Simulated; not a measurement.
DFT, PBE, plane waves, the program's default PAW files: ZnAg, long cell, atoms displaced (from the phase in space group 65, mp-1215437) (Zn8Ag8), 16 atoms. Basis and mesh were picked for this test and aren't claimed converged.

```json
{
  "cell": "2.77, 2.77, 35.43 Å; 90, 90, 112°",
  "distance_to_the_nearest_atom": "2.60 to 2.73 Å",
  "task": "single point",
  "k mesh": "8×8×1",
  "hamiltonian.xc": "pbe",
  "kind_of_files": "paw",
  "scf.occupations.method": "fermi_dirac",
  "scf.occupations.width": "0.1 eV",
  "output.forces": "true",
  "binding of workers (--pin)": "off",
  "k-point pools (--kpoint-pools)": "1",
  "memory maximum (--max-ram)": "8GiB",
  "accuracy": "medium (default)",
  "basis.precision": "auto (default)",
  "basis.xc_grid": "2 (default)",
  "scf.eigensolver.kind": "auto (default)",
  "scf.convergence.dr2_threshold": "2.52739e-07 (default)",
  "scf.lower_state_search": "light (default)",
  "k-points after symmetry": "34",
  "bands_at_the_start": "140",
  "electrons": "248",
  "plane waves at Γ": "5009",
  "cutoff (eV)": "420",
  "FFT grid": "20×20×240",
  "symmetry_operations": "1"
}
```

Settings of this run: scf.mixing.algorithm = anderson, scf.mixing.preconditioner = auto, scf.mixing.ndim = 1, scf.algorithm = auto; 4 threads.

```
iteration  dr2 (eV)     Hψ
---------  --------  -----
1           2.96e-2  15790
2           1.80e-2   7294
3           1.24e-2   4607
4           8.50e-3   4607
5           5.97e-3   4607
6           4.18e-3   4607
7           2.96e-3   4607
8           2.09e-3   4607
9           1.48e-3   4607
10          1.05e-3   4607
11          7.50e-4   4607
12          5.34e-4   4607
13          3.81e-4   4607
14          2.72e-4   4607
15          1.94e-4   4607
16          1.39e-4   4630
17          9.95e-5   4607
18          7.12e-5   4607
19          5.10e-5   4607
20          3.65e-5   4607
21          2.62e-5   4607
22          1.88e-5   4607
23          1.35e-5   4607
24          9.68e-6   4607
25          6.95e-6   4607
26          4.99e-6   4607
27          3.59e-6   4607
28          2.58e-6   4607
29          1.85e-6   4607
30          1.33e-6   4607
31          9.57e-7   4607
32          6.88e-7   4607
33          4.95e-7   4607
34          3.56e-7   4607
35          2.56e-7   4607
36          1.85e-7   5643
```

It converged after 36 SCF iterations.

**Question.** The cycle is slow. Which setting should be changed?

**Answer.** This is not unique; one that fits is scf.mixing.ndim = not set (10 SCF iterations) or scf.mixing.ndim = 4 (10 SCF iterations) or scf.mixing.ndim = 16 (10 SCF iterations), all else kept. With more settings changed, the fewest of all runs of this system: scf.mixing.algorithm = auto (default), scf.mixing.preconditioner = kerker_dos, scf.mixing.ndim = not set (7). In that run the program took: scf.eigensolver.kind band_cg, --slots 4. The first change moves the result by: energy under 0.001 meV/atom, forces (largest component) 0.080 meV/Å. Counts are of single runs.

Keys are those of the program.
